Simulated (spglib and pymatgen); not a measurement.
Space group Pnma (No. 62); a = 7.5292 Å, b = 4.6503 Å, c = 8.0778 Å, α = β = γ = 90.00°

| atom | site | symmetry | x | y | z |
|---|---|---|---|---|---|
| Pr | 4c | .m. | 0.0136 | 0.2500 | 0.3051 |
| Sn | 4c | .m. | 0.1762 | 0.2500 | 0.9162 |
| Pt | 4c | .m. | 0.2077 | 0.7500 | 0.0911 |

### Question
Expand the sites to the full conventional cell.

### Answer
12 atoms, in fractional coordinates:

| atom | x | y | z |
|---|---|---|---|
| Pr | 0.0136 | 0.2500 | 0.3051 |
| Pr | 0.4864 | 0.7500 | 0.8051 |
| Pr | 0.5136 | 0.2500 | 0.1949 |
| Pr | 0.9864 | 0.7500 | 0.6949 |
| Sn | 0.1762 | 0.2500 | 0.9162 |
| Sn | 0.3238 | 0.7500 | 0.4162 |
| Sn | 0.6762 | 0.2500 | 0.5838 |
| Sn | 0.8238 | 0.7500 | 0.0838 |
| Pt | 0.2077 | 0.7500 | 0.0911 |
| Pt | 0.2923 | 0.2500 | 0.5911 |
| Pt | 0.7077 | 0.7500 | 0.4089 |
| Pt | 0.7923 | 0.2500 | 0.9089 |

The structure is the DFT-relaxed one (GGA, GGA+U or r2SCAN) of Materials Project entry mp-21453. (spglib and pymatgen; tolerance 0.01 Å.)
